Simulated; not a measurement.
Eight cases of bond dissociation energy with Al to Br (electronic energies, kJ/mol), geometries: B3LYP-D3(BJ)/def2-TZVP. Functionals by the program in def2-TZVPD; columns hold the difference against the high level (AFQMC by cisd_afqmc): A = CCSD(T)/CBS(cc-pV(Q+d)Z,cc-pV(5+d)Z) + [CCSDT(Q) - CCSD(T)]/cc-pV(D+d)Z + core + X2C; B = CCSD(T)/CBS(cc-pV(Q+d)Z,cc-pV(5+d)Z) + [CCSDT(Q) - CCSD(T)]/cc-pV(T+d)Z + [CCSDTQ - CCSDT(Q)]/cc-pV(D+d)Z + core + X2C; C = CCSD(T)/CBS(cc-pV(T+d)Z,cc-pV(Q+d)Z) + [CCSDT(Q) - CCSD(T)]/cc-pV(D+d)Z + core + X2C; D = CCSD(T)/CBS(cc-pVQZ,cc-pV5Z) + [CCSDT(Q) - CCSD(T)]/cc-pVDZ. The cases were drawn at random from those of this class that have a high level and all functionals, leaving out states under which another spin lies or may lie. Left out are anions, K, Ca, elements past Kr, ionisation of Li, Na and Mg, pi-pi* triplets of linear molecules and other triplets made from a closed-shell parent. Runs that doubt their state, and full CI more than 15 mEh from coupled cluster, are set aside; a case stays where another high level and all functionals remain. AFQMC serves as high level only in triple zeta or larger, with a steady walk, a bar under 0.8 kcal/mol and agreement with other high levels or trials where they ran; where none ran, an unstable determinant or (outside 3d species) a high T1 diagnostic also bars it, so strongly correlated cases are thinned. No case was kept or dropped by the size of a functional's miss. Each difference is the functional minus the high level; affinities count positive where energy is released, gaps as the second state minus the first. Radicals and triplets start from unrestricted determinants; spin-orbit coupling is neglected. Correlated methods leave the cores frozen (noble-gas shells, and filled d and f shells in the p block). Rows without X2C or -DK are non-relativistic. CBS(X,Y): correlation extrapolated as X^-3, Hartree-Fock from the larger set (Q,5: extrapolated as (X+1)exp(-9√X)). A bracket is a step between two methods taken in the basis named. The functionals are non-relativistic, so their misses hold any scalar relativity. Double hybrids freeze cores in their MP2 part. 'core' is core correlation in cc-pwCVTZ (1s frozen past Ne), 'X2C' scalar relativity in cc-pVTZ-DK, both at CCSD(T). Where a partner has so few electrons that a lower coupled-cluster level is exact, that level stands in. Spin-orbit terms, left out, reach several kcal/mol for Br and I, and more for heavier atoms. The UHF reference of CNO ([N]=C=O, doublet) is spin-contaminated (<S^2> up to 0.10 over the pure value in the sets run). The UHF reference of C2H2Cl (C=[C]Cl, doublet) is spin-contaminated (<S^2> up to 0.21 over the pure value in the sets run).

```json
[
 {"case": "CH2FNOSi (fluoro(isocyanato)silane, SMILES O=C=N[SiH2]F) → SiH2F (SMILES [SiH2]F, doublet) + NCO (SMILES C(=O)=[N], doublet)", "level": "C", "value": "532.8", "PBE": "-34.3", "B2PLYP": "-12.0", "r2SCAN": "-28.4"},
 {"case": "BBr2F (dibromo(fluoro)borane, SMILES FB(Br)Br) → BBrF (SMILES F[B]Br, doublet) + Br (doublet)", "level": "D", "value": "439.6", "PBE": "-4.8", "B2PLYP": "-15.3", "r2SCAN": "-9.2"},
 {"case": "C2H3Cl (SMILES C(Cl)=C) → C2H2Cl (SMILES C=[C]Cl, doublet) + H (doublet)", "level": "A", "value": "483.5", "PBE": "-25.4", "B2PLYP": "-11.1", "r2SCAN": "-27.3"},
 {"case": "C3H7Cl (1-chloropropane, SMILES CCCCl) → C2H4Cl (SMILES [CH2]CCl, doublet) + CH3 (SMILES [CH3], doublet)", "level": "C", "value": "403.9", "PBE": "-17.5", "B2PLYP": "-20.9", "r2SCAN": "-42.4"},
 {"case": "CH2Cl2 (SMILES ClCCl) → CH2Cl (SMILES [CH2]Cl, doublet) + Cl (doublet)", "level": "A", "value": "346.9", "PBE": "0.2", "B2PLYP": "-18.5", "r2SCAN": "-18.8"},
 {"case": "C2H6S (SMILES CSC) → CH3 (SMILES [CH3], doublet) + CH3S (SMILES C[S], doublet)", "level": "C", "value": "329.9", "PBE": "-6.0", "B2PLYP": "-19.9", "r2SCAN": "-27.2"},
 {"case": "BH3S (SMILES BS) → BH2 (SMILES [BH2], doublet) + HS (SMILES [SH], doublet)", "level": "B", "value": "496.9", "PBE": "2.7", "B2PLYP": "-15.8", "r2SCAN": "-14.0"},
 {"case": "C3H8S (propane-2-thiol, SMILES SC(C)C) → CH3 (SMILES [CH3], doublet) + C2H5S (SMILES C[CH]S, doublet)", "level": "C", "value": "378.5", "PBE": "-23.6", "B2PLYP": "-22.9", "r2SCAN": "-43.4"}
]
```

Over these rows, PBE: mean -13.6, mean absolute 14.3, median absolute 11.8, largest -34.3; B2PLYP: mean -17.0, mean absolute 17.0, median absolute 17.1, largest -22.9; r2SCAN: mean -26.3, mean absolute 26.3, median absolute 27.2, largest -43.4 kJ/mol. PBE lies above in 2 and below in 6 of the eight.
